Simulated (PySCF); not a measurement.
CF3O3S, SMILES [O]S(=O)(=O)C(F)(F)F (connectivity only; charge and spin as stated), charge -1, multiplicity 1.

Geometry optimised at PBE0-D3(BJ)/def2-SVPD. The spin state was assumed, not searched. The isomer is the one that the SMILES or the coordinates give; other isomers of the formula were not compared.

The numbers are results of CAM-B3LYP/def2-SVPD run with PySCF, not measurements.

Symmetry labels are those of the subgroup Cs that the program uses (full group C3v).

**Question.** List the valence orbital energies around the gap with their symmetry. (The exact figures need the calculation; the answer reports its results.)

**Answer.** 
```csv
orbital,symmetry,energy (eV)
HOMO−7,A',-9.91
HOMO−6,A",-9.79
HOMO−5,A',-6.87
HOMO−4,A",-6.87
HOMO−3,A",-5.95
HOMO−2,A',-5.95
HOMO−1,A',-5.69
HOMO,A",-4.65
LUMO,A',4.80
LUMO+1,A',5.23
LUMO+2,A',5.48
LUMO+3,A",5.48
```
